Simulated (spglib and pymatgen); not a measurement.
# Sm₂AlGe₆: a form to analyse

The cell below is in an arbitrary setting: basis, origin, orientation and order of atoms are not standard.

```
CELL_PARAMETERS angstrom
      4.18456     4.34507     0.00000
      0.00000     8.69014     0.00000
      2.00169    -4.34507    10.39263
ATOMIC_POSITIONS crystal
  Al 0.86249 0.15709 0.19764
  Al 0.05529 0.36173 0.79972
  Ge 0.48203 0.80617 0.11534
  Ge 0.90388 0.38091 0.11541
  Ge 0.01390 0.70917 0.88195
  Ge 0.32363 0.38553 0.11566
  Ge 0.43575 0.71265 0.88202
  Ge 0.01390 0.13791 0.88195
  Ge 0.14292 0.71152 0.58693
  Ge 0.77486 0.80730 0.41043
  Ge 0.90388 0.80965 0.11541
  Ge 0.19534 0.17102 0.55835
  Ge 0.59415 0.13329 0.88170
  Ge 0.72244 0.34780 0.43901
  Sm 0.62276 0.75532 0.65985
  Sm 0.29502 0.25802 0.33751
  Sm 0.62276 0.26080 0.65985
  Sm 0.29502 0.76350 0.33751
```

Reduce this cell to its standard setting and name the space group.

Monoclinic, point group 2/m, Pearson symbol mS36; the primitive cell holds 18 atoms. Sites, in one of the equivalent choices of origin:

Space group C2/m (No. 12); a = 8.369 Å, b = 8.690 Å, c = 10.619 Å, α = γ = 90.00°, β = 101.86°

```tsv
atom	site	symmetry	x	y	z
Sm	8j	1	0.0875	0.2473	0.3388
Al	4i	m	0.1987	0.0000	0.8010
Ge	8j	1	0.2809	0.2144	0.1167
Ge	4i	m	0.3639	0.0000	0.4118
Ge	4i	m	0.1481	0.0000	0.5597
Ge	4i	m	0.4909	0.0000	0.1170
Ge	4i	m	0.0699	0.0000	0.1167
```

The structure is the DFT-relaxed one (GGA, GGA+U or r2SCAN) of Materials Project entry mp-1005753. Analysis: spglib and pymatgen, 0.01 Å.
